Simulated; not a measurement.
Molecule: sum formula GeHCl₂, charge 1, multiplicity 1. 
Coordinates optimised at B3LYP-D3(BJ)/def2-TZVP:
```
Ge
H 1 1.5238
Cl 1 2.0601 2 121.05
Cl 1 2.0601 2 121.05 3 180.00
```
Charge +1, spin multiplicity 1.

Basis-set convergence of Hartree-Fock and MP2 correlation energies (hartree) with the program. Valence correlation only, unless marked. Spin-orbit coupling is left out. The frozen core is the preceding noble-gas configuration, with the filled d and f shells of earlier blocks. Non-relativistic.

```
basis       functions        E(HF)  E(corr, MP2)
----------  ---------  -----------  ------------
def2-SVP           73  -2994.16303      -0.34310
def2-TZVPP        146            ?             ?
```

Q: Fill in the missing entries.

A: 
- def2-TZVPP, E(HF): -2994.75068
- def2-TZVPP, E(corr, MP2): -0.46386
